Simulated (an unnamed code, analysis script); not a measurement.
# Collinear and non-collinear states of CuF2

Wanted: the lowest arrangement of moments that fits this cell of CuF2.

Method: PBE with U = 6 eV on Cu d, PAW set soft_2, in the unnamed code.

## (1) The structure

It takes space group P2_1/c (No. 14, monoclinic). Conventional cell: a = 3.320 Å, b = 4.540 Å, c = 5.343 Å, α = 90.00°, β = 121.44°, γ = 90.00°. Cu has 6 F at 1.91 to 2.31 Å nearest. F has 3 Cu at 1.91 to 2.31 Å nearest. Farther neighbours and most contacts between anions are not listed.

The cell of this run holds 12 atoms, 4 of them with a starting moment; values «a cell» refer to the cell of the run in question.

## (2) The collinear state

A collinear run comes first: it shows whether moments survive, and how large they are.

The input, input.yaml:

```yaml
crystal:
  lattice:
    - [2.7868682953, 0.0, -4.5589330534]
    - [-3.32, -4.54, 0.0]
    - [-3.32, 4.54, 0.0]
  atoms:
    - { symbol: Cu, position: [0.0, 0.5, 0.5], spin: 1.0 }
    - { symbol: Cu, position: [0.0, 0.0, 0.0], spin: 1.0 }
    - { symbol: Cu, position: [0.5, 0.25, 0.75], spin: 1.0 }
    - { symbol: Cu, position: [0.5, 0.75, 0.25], spin: 1.0 }
    - { symbol: F, position: [0.7, 0.222, 0.522] }
    - { symbol: F, position: [0.7, 0.722, 0.022] }
    - { symbol: F, position: [0.8, 0.728, 0.528] }
    - { symbol: F, position: [0.8, 0.228, 0.028] }
    - { symbol: F, position: [0.3, 0.778, 0.478] }
    - { symbol: F, position: [0.3, 0.278, 0.978] }
    - { symbol: F, position: [0.2, 0.272, 0.472] }
    - { symbol: F, position: [0.2, 0.772, 0.972] }
magnetization:
  spin_polarized: true
kpoints:
  mp_grid: { grid: [6, 6, 6] }
hamiltonian:
  xc: pbe
  hubbard: { sites: [{ species: Cu, l: d, u_eff: 6.0 }] }
scf:
  occupations: { method: fermi_dirac, width: 0.05 }
  max_iter: 120
  convergence: { dr2_threshold: 1.0e-08 }
output:
  write_density: true
  write_potential: true
  elf: true
  volumetric_format: npy
```

Command:

```console
dft run input.yaml --threads 1 --pin off --max-ram 2048MiB --backend cpu --events-out ev --progress --plain --runs-dir out
```

Numbers of over 12 decimals in the logs are rounded to 6 here.

The log of the run:

```text
Cu: projections on atomic orbitals take those of the free atom [Ne] 3s2 3p6 3d10 4s1, of charge +0.00 (hamiltonian.pseudopotentials.projection_atoms); the dataset's partial waves leave at most 2.0e-6 of an orbital's norm unspanned inside its sphere
F: projections on atomic orbitals take those of the free atom [He] 2s2 2p5, of charge +0.00 (hamiltonian.pseudopotentials.projection_atoms); the dataset's partial waves leave at most 1.6e-8 of an orbital's norm unspanned inside its sphere
Engine: dft, x86_64-unknown-linux-gnu
Pseudopotentials: kind: paw
Pseudopotential: Cu, paw, valence charge 19, recommended cutoff 420 eV (normal), Cu.paw
Pseudopotential: F, paw, valence charge 7, recommended cutoff 420 eV (normal), F.paw
Functional definition: PBE
  parameter kappa = 0.804
  parameter beta = 0.066725
  exchange = pbe_x(kappa = kappa, mu = beta*pi^2/3)
  correlation = pbe_c(beta = beta)
Crystal: 12 atoms, lattice volume = 137.432 Å³
Basis set: ecut = 420 eV, 2681 PW (Γ)
Bands: 82, of which v1, the nominal top of the filled ones, is band 66 counted from 1 (65 counted from 0)
Symmetry: 8 space group operations
Space group: P21/c (ITA 14), of the structure as read, at distance tolerance 5.2e-5 Å
Magnetic group: BNS 14.75 (UNI 82), of the structure as read, at distance tolerance 5.2e-5 Å
k-points: 68 of 216
Non-local potential: Cu, projectors of the file, l = 0: 3, l = 1: 2, l = 2: 3, l = 3: 1
Non-local potential: F, projectors of the file, l = 0: 2, l = 1: 2, l = 2: 1
PAW form: soft (Blöchl's): semilocal exchange-correlation on the pseudo side does not see the compensation charge
PAW one-centre angular grid: Cu, 590 points (default); XC on 64 Gauss nodes
PAW one-centre angular grid: F, 110 points (default); XC on 64 Gauss nodes
Initial density: superposition of atomic densities (chi_scale 0.1, normalization cell, long waves kept (reshape's long-wave potential 0.01 eV rms))
Starting moments: Σ|m| = 4 μB on 4 of 12 sites
Initial wavefunctions: pseudopotential atomic-orbital guess
Functional: x = pbe(κ = 0.804, μ = 0.219515), c = pbe(β = 0.066725)
SCF iter   1: F=—  HF=-32974.644780 eV  |F-HF|=—  |Δ(HF+E_count)|=         —  Δρ=2.10e-1 (↑8.06e-2 ↓2.10e-1)  dr2=7.86e1  dr2_m=8.27e0  M=0.716 μB ∫|m|=0.750 μB  β_m=0.30  ethr=3.10e-3  ⟨swp⟩=5.4  Hψ=39406  notcnv=0  defer=149
preconditioner: auto → Kerker (q_TF=auto, 2.710 Å⁻¹)  [metal: Δε(μ)=0.001 eV  Ē_g=17.434 eV  σ=0.050 eV  W_gap=0.00  n_scr=46 (ndim 8)  ℏωp=31.7 eV  f_vac=0.124  D(μ)=16.15/eV (n_scr^D=224)]
spin=Collinear: Kerker preconditioning applied to the charge; magnetization (m = ρ↑ − ρ↓) channel mixes plain (no charge-response kernel on spin).
SCF iter   2: F=—  HF=-32957.741655 eV  |F-HF|=—  |Δ(HF+E_count)|=    1.69e1  Δρ=8.30e-2 (↑3.51e-2 ↓8.30e-2)  dr2=9.57e0  dr2_m=2.65e0  M=1.257 μB ∫|m|=1.292 μB  β_m=0.30  ethr=3.10e-3  ⟨swp⟩=3.0  Hψ=24155  notcnv=0  defer=916
SCF iter   3: F=—  HF=-32955.836303 eV  |F-HF|=—  |Δ(HF+E_count)|=    1.91e0  Δρ=3.20e-2 (↑2.93e-2 ↓3.20e-2)  dr2=1.24e0  dr2_m=6.27e-1  M=1.834 μB ∫|m|=1.865 μB  β_m=0.30  ethr=3.10e-3  ⟨swp⟩=2.6  Hψ=18127  notcnv=0  defer=918
SCF iter   4: F=—  HF=-32956.467126 eV  |F-HF|=—  |Δ(HF+E_count)|=   6.31e-1  Δρ=1.46e-2 (↑1.42e-2 ↓1.46e-2)  dr2=2.30e-1  dr2_m=1.63e-1  M=2.574 μB ∫|m|=2.606 μB  β_m=1.00  ethr=9.42e-4  ⟨swp⟩=2.5  Hψ=23254  notcnv=0  defer=926
SCF iter   5: F=—  HF=-32957.533135 eV  |F-HF|=—  |Δ(HF+E_count)|=    1.07e0  Δρ=3.66e-2 (↑1.30e-2 ↓3.66e-2)  dr2=9.15e-1  dr2_m=5.96e-1  M=3.579 μB ∫|m|=3.666 μB  β_m=1.00  ethr=1.74e-4  ⟨swp⟩=2.9  Hψ=21045  notcnv=0  defer=926
SCF iter   6: F=—  HF=-32958.168809 eV  |F-HF|=—  |Δ(HF+E_count)|=   6.36e-1  Δρ=2.34e-2 (↑8.57e-3 ↓2.34e-2)  dr2=6.59e-1  dr2_m=1.15e-1  M=3.987 μB ∫|m|=4.116 μB  β_m=1.00  ethr=1.74e-4  ⟨swp⟩=2.0  Hψ=20264  notcnv=0  defer=929
SCF iter   7: F=—  HF=-32958.791616 eV  |F-HF|=—  |Δ(HF+E_count)|=   6.23e-1  Δρ=8.66e-3 (↑6.08e-3 ↓8.66e-3)  dr2=1.34e-1  dr2_m=4.53e-3  M=3.999 μB ∫|m|=4.138 μB  β_m=0.30  ethr=1.74e-4  ⟨swp⟩=3.0  Hψ=21354  notcnv=0  defer=929
Mixer restart at iter 7: flushing history
spin-set hold released at iteration 7 (site moments contracting): the magnetisation degrees of freedom join the quasi-Newton model from the next iteration; the mixer history was flushed
SCF iter   8: F=—  HF=-32959.233069 eV  |F-HF|=—  |Δ(HF+E_count)|=   4.41e-1  Δρ=9.26e-3 (↑3.10e-3 ↓9.26e-3)  dr2=8.25e-2  dr2_m=2.07e-2  M=4.000 μB ∫|m|=4.163 μB  β_m=0.65  ethr=1.01e-4  ⟨swp⟩=2.1  Hψ=18822  notcnv=0  defer=1021
SCF iter   9: F=—  HF=-32959.884943 eV  |F-HF|=—  |Δ(HF+E_count)|=   6.52e-1  Δρ=1.33e-2 (↑1.94e-3 ↓1.33e-2)  dr2=1.73e-1  dr2_m=5.97e-2  M=4.000 μB ∫|m|=4.183 μB  β_m=0.82  ethr=6.25e-5  ⟨swp⟩=2.0  Hψ=19990  notcnv=0  defer=1021
[...]
SCF iter  14: F=—  HF=-32960.111515 eV  |F-HF|=—  |Δ(HF+E_count)|=   7.44e-5  Δρ=8.63e-5 (↑3.74e-5 ↓8.63e-5)  dr2=1.68e-5  dr2_m=1.61e-6  M=4.000 μB ∫|m|=4.166 μB  β_m=0.97  ethr=2.00e-7  ⟨swp⟩=2.2  Hψ=16231  notcnv=0  defer=1370
SCF iter  15: F=—  HF=-32960.111556 eV  |F-HF|=—  |Δ(HF+E_count)|=   4.09e-5  Δρ=4.07e-5 (↑1.31e-5 ↓4.07e-5)  dr2=1.55e-6  dr2_m=4.21e-7  M=4.000 μB ∫|m|=4.166 μB  β_m=0.98  ethr=1.27e-8  ⟨swp⟩=2.0  Hψ=17350  notcnv=0  defer=1370
SCF iter  16: F=—  HF=-32960.111567 eV  |F-HF|=—  |Δ(HF+E_count)|=   1.13e-5  Δρ=2.86e-5 (↑1.60e-5 ↓2.86e-5)  dr2=2.10e-6  dr2_m=1.04e-7  M=4.000 μB ∫|m|=4.166 μB  β_m=0.99  ethr=1.17e-9  ⟨swp⟩=2.0  Hψ=18777  notcnv=0  defer=1370
SCF iter  17: F=—  HF=-32960.111569 eV  |F-HF|=—  |Δ(HF+E_count)|=   1.83e-6  Δρ=1.38e-5 (↑7.73e-6 ↓1.38e-5)  dr2=4.36e-7  dr2_m=2.28e-8  M=4.000 μB ∫|m|=4.166 μB  β_m=1.00  ethr=1.17e-9  ⟨swp⟩=2.0  Hψ=17624  notcnv=0  defer=1370
SCF iter  18: F=—  HF=-32960.111570 eV  |F-HF|=—  |Δ(HF+E_count)|=   5.82e-7  Δρ=5.15e-6 (↑2.97e-6 ↓5.15e-6)  dr2=4.81e-8  dr2_m=5.76e-9  M=4.000 μB ∫|m|=4.166 μB  β_m=1.00  ethr=3.30e-10  ⟨swp⟩=2.0  Hψ=18218  notcnv=0  defer=1370
SCF iter  19: F=—  HF=-32960.111570 eV  |F-HF|=—  |Δ(HF+E_count)|=   1.85e-7  Δρ=2.84e-6 (↑9.88e-7 ↓2.84e-6)  dr2=8.60e-9  dr2_m=1.92e-9  M=4.000 μB ∫|m|=4.166 μB  β_m=1.00  ethr=7.58e-12  ⟨swp⟩=7.9  Hψ=45395  notcnv=0
SCF iter  20: F=-32960.111570 eV  HF=-32960.111570 eV  |F-HF|=6.72e-9  |Δ(HF+E_count)|=   5.65e-8  Δρ=1.39e-6 (↑5.63e-7 ↓1.39e-6)  dr2=2.44e-9  dr2_m=4.46e-10  M=4.000 μB ∫|m|=4.166 μB  ethr=6.51e-12  ⟨swp⟩=3.0  Hψ=27841  notcnv=0
SCF 1 converged in 20 iterations: F = -32960.111570 eV  dr2 = 2.44e-9
  greatest PAW one-centre occupation: 1.000 electrons in one spin orbital (limit 2), on the Cu atom at site 3 (counted from 0), in its partial waves of l = 0
Symmetry: 2 space group operations
k-points: 112 of 216
Initial density: read from a saved state, or passed on in memory by an earlier SCF of this step, an earlier step, the calling program or the single point that the run made first
Starting moments: Σ|m| = 4 μB on 4 of 12 sites; this step starts from the density that it was given
Initial wavefunctions: those read from a saved state, or passed on in memory by an earlier step or the calling program
iter 1 solved again at ethr=1.85e-12 eV; its pass at ethr=7.58e-7 eV (dr2=2.44e-9 eV) is discarded
SCF iter   1: F=—  HF=-32960.111570 eV  |F-HF|=—  |Δ(HF+E_count)|=         —  Δρ=1.39e-6 (↑5.62e-7 ↓1.39e-6)  dr2=2.44e-9  dr2_m=4.45e-10  M=4.000 μB ∫|m|=4.166 μB  ethr=1.85e-12  ⟨swp⟩=1.0  Hψ=71141  notcnv=0
preconditioner: auto → Resta (q_TF=auto, 2.710 Å⁻¹)  ε∞=4.5  [insulator: Δε(μ)=2.315 eV  Ē_g=16.817 eV  σ=0.050 eV  W_gap=1.00  n_scr=46 (ndim 8)  ℏωp=31.7 eV  f_vac=0.176  D(μ)=0.00/eV (n_scr^D=0)  ε∞_Penn≈4.5]
spin=Collinear: Resta preconditioning applied to the charge; magnetization (m = ρ↑ − ρ↓) channel mixes plain (no charge-response kernel on spin).
SCF iter   2: F=-32960.111570 eV  HF=-32960.111570 eV  |F-HF|=1.62e-9  |Δ(HF+E_count)|=   9.71e-9  Δρ=9.42e-7 (↑3.15e-7 ↓9.42e-7)  dr2=5.76e-10  dr2_m=2.59e-10  M=4.000 μB ∫|m|=4.166 μB  ethr=1.85e-12  ⟨swp⟩=1.5  Hψ=61077  notcnv=0
SCF 2 converged in 2 iterations: F = -32960.111570 eV  dr2 = 5.76e-10
  greatest PAW one-centre occupation: 1.000 electrons in one spin orbital (limit 2), on the Cu atom at site 0 (counted from 0), in its partial waves of l = 0
SCF converged after 20 iterations
Magnetization: 4.0000 μB (68.0000 up, 64.0000 down)
Absolute magnetization: 4.0946 μB (∫|ρ↑−ρ↓|, with the PAW one-centre terms)
Spin contamination: 0.0018 ħ² per cell (⟨S²⟩ above its minimum at these occupations)
Per-site moments (μB) at R_I (Å): [(0.797476, 0.786599), (0.797476, 0.786599), (0.797476, 0.786599), (0.797476, 0.786599), (0.087188, 0.786599), (0.087188, 0.786599), (0.087188, 0.786599), (0.087188, 0.786599), (0.087188, 0.786599), (0.087188, 0.786599), (0.087188, 0.786599), (0.087188, 0.786599)]
Free energy (F): -32960.111570 eV
Harris-Foulkes:  -32960.111570 eV  (|F-HF|=6.72e-9)
Internal energy: -32960.111570 eV  (E = F + TS)
E sigma→0 (E₀):  -32960.111570 eV
Fermi energy:    6.011281 eV
--- Per-component energies (eV) ---
  E_band       = -2505.842617
  E_kinetic    = 2827.163287
  E_local      = -25222.814789  (includes V_loc(G=0)·N_el)
  E_nonlocal   = 2142.961636
  E_hartree    = 10710.213952
  E_xc         = -986.162077
  E_vxc        = -1266.421479  (∫ρ·V_xc dr)
  E_hubbard    = 2.562083  (on-site DFT+U / exact-exchange correction)
  E_vhub       = -104.909592  (the Hubbard potential's part of the band-sum identity)
  E_paw        = -8240.366361  (= ΣΔE_a)
  E_vpaw       = -2302.270154  (= ΣTr[D̂ρ^β])
  E_aug_tail   = 0.017801  (compensation charges beyond the density's cutoff)
  E_ewald      = -14193.687101
  E_smearing   = -0.000000  (= −TS)
  E_closure    = -0.000000  (closes the sum)
  Σ components = -32960.111570   (vs F -32960.111570, Δ=0.00e0)
--- Band table (eV; the first three rows and the last of 136) ---
  k-point 0 ↑: bands = [... 62 lower, 3.8680, 3.9283, 3.9283, 4.1875, 4.2642, 4.7450, 9.4797, 14.3858, ... 12 higher]
  k-point 1 ↑: bands = [... 62 lower, 3.8212, 3.8828, 4.0518, 4.1778, 4.1883, 4.7337, 9.8264, 14.0215, ... 12 higher]
  k-point 2 ↑: bands = [... 62 lower, 3.7184, 3.7533, 3.8019, 4.0279, 4.4789, 4.7049, 10.7188, 13.0809, ... 12 higher]
  k-point 67 ↓: bands = [... 62 lower, 4.2171, 4.2171, 7.6008, 7.6008, 7.6101, 7.6101, 13.5283, 13.5283, ... 12 higher]
Occupation matrices written to <dir>
```

Wall time 6.2 min (1 thread of Intel Xeon at 2.70GHz, shared host); peak memory 1.7 GiB.

The column dr2 measures how far the density is from self-consistency, as an energy; F and HF (Harris–Foulkes) agree once it is small.

Spin moment in the atom's sphere by atom:

```
atom  spin moment in the atom's sphere (μB)
 Cu1                                  0.797
 Cu2                                  0.797
 Cu3                                  0.797
 Cu4                                  0.797
  F5                                  0.087
  F6                                  0.087
  F7                                  0.087
  F8                                  0.087
  F9                                  0.087
 F10                                  0.087
 F11                                  0.087
 F12                                  0.087
```

Tables count atoms from 1; parts of the log count from 0.

The run ends ferromagnetic, with a net moment of 4 μB a cell. Only this order was typed.

Spin density in the ac plane at fractional y = 0.250, with atoms of Cu and F within 0.2 Å of it.

Ten even steps from '0' (0.0 e/Å³) to '9' (2.6 e/Å³), each cell a mean:
```
000000000000000
000000000000000
000000144100000
000000397000000
000000343000000
000000000000000
000000000000000
000000000000000
000000000000000
000000000000000
000000000000000
000000000000000
000000000000000
000000000000000
000000000000000
```
Columns run along a (5.3 Å), rows up along c (5.6 Å). Atoms in or near the plane, at fractional coordinates: Cu at (0.50, 0.75), F at (0.70, 0.52), F at (0.80, 0.03), F at (0.30, 0.98), F at (0.20, 0.47).

Valence density in the ac plane at fractional y = 0.250, with atoms of Cu and F within 0.2 Å of it. It is the smooth field of the valence electrons, not physical close to the nuclei.

Ten steps, logarithmic in the rise over the least value, from '_' (0 e/Å³) to '@' (47 e/Å³), each cell a mean:
```
____::++**++::..__..::====::__
____::====--..::--::......____
____........==####==..________
__________::##@@@@++..________
__________::**%%**::..::..____
____........----::::==++--..__
__..--==--....__..==****==..__
..--****==..____..==**++--..__
..==****--..____..::--::..____
..::----..____________________
____..________________________
________________________....__
______________________::----..
______..----..______::==**++::
____..==**++--..____--****++::
```
Columns run along a (5.3 Å), rows up along c (5.6 Å). Atoms in or near the plane, at fractional coordinates: Cu at (0.50, 0.75), F at (0.70, 0.52), F at (0.80, 0.03), F at (0.30, 0.98), F at (0.20, 0.47).

ELF in the ac plane at fractional y = 0.250, with atoms of Cu and F within 0.2 Å of it. It is the smooth field of the valence electrons, not physical close to the nuclei.

Ten even steps from '_' (0.01) to '@' (0.82), each cell a mean:
```
__::%%@@**%%##::__::##@@@@%%==
__==%%@@@@%%::..::..::****--__
__--**##**::::++**::....______
____........++@@%%--........__
______......==**==..==####++..
__::++**++....::..++@@@@@@##..
..**@@@@@@==....==@@####@@**__
==@@%%##@@**....**@@%%%%##::__
++@@%%%%@@++__..**@@@@##--____
==%%@@@@**..____--++==::______
..--==--..____________________
______________________::--==::
..____..--++==::____==%%@@@@**
::__..++%%@@%%==__..%%@@%%@@%%
..__++@@%%@@@@==__--%%%%##@@##
```
Columns run along a (5.3 Å), rows up along c (5.6 Å). Atoms in or near the plane, at fractional coordinates: Cu at (0.50, 0.75), F at (0.70, 0.52), F at (0.80, 0.03), F at (0.30, 0.98), F at (0.20, 0.47).

The runs on spinors take the mesh 5×5×5.

Signs and angles in the names of the patterns follow the order of the magnetic atoms in the input, which need not be their order in space.

In the spinor runs that follow the search for lower states is off.

[end of part 1 of 2]

[Logs and program files are shortened in this print: banners, set-up blocks, solver, clock and traceback lines can be left out without a mark of their own.]

[Logs are printed without paths, hosts, clocks, repeated set-up lines and the standing remarks that a program may print on its own settings, such as how far it seeks lower states.]

[Hosts, paths, dates, database ids (printed as entryN), source tags and the programs' standing remarks are cut or masked in the printed files.]
